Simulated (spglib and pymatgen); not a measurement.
# Sc$_{4}$Ge$_{6}$Rh$_{7}$ in Im-3m

```cif
data_Ge12Rh14Sc8
_chemical_formula_sum 'Sc8 Ge12 Rh14'
_space_group_name_H-M_alt 'Im-3m'
_space_group_IT_number 229
_space_group_name_Hall '-I 4 2 3'
_cell_length_a 8.13086
_cell_length_b 8.13086
_cell_length_c 8.13086
_cell_angle_alpha 90.000
_cell_angle_beta 90.000
_cell_angle_gamma 90.000
loop_
_atom_site_label
_atom_site_type_symbol
_atom_site_symmetry_multiplicity
_atom_site_Wyckoff_symbol
_atom_site_fract_x
_atom_site_fract_y
_atom_site_fract_z
_atom_site_occupancy
Sc1 Sc 8 c 0.25000 0.25000 0.25000 1
Ge1 Ge 12 e 0.00000 0.00000 0.31512 1
Rh1 Rh 12 d 0.00000 0.25000 0.50000 1
Rh2 Rh 2 a 0.00000 0.00000 0.00000 1
```

Problem. Decompose the zone-centre vibrations into irreducible representations and say which are IR or Raman active.

Solution. Point group m-3m, 17 atoms in the primitive cell, 51 modes. Γ = A1g + A2g + 2Eg + 2T1g + 2T2g + A2u + Eu + 7T1u + 3T2u. Acoustic: T1u. IR active: 6T1u. Raman active: A1g + 2Eg + 2T2g. Silent: A2g + 2T1g + A2u + Eu + 3T2u. (Labels as in phonopy's character tables, standard setting.)

The structure is the DFT-relaxed one (GGA, GGA+U or r2SCAN) of Materials Project entry mp-541558. Worked out with spglib and pymatgen to 0.01 Å.
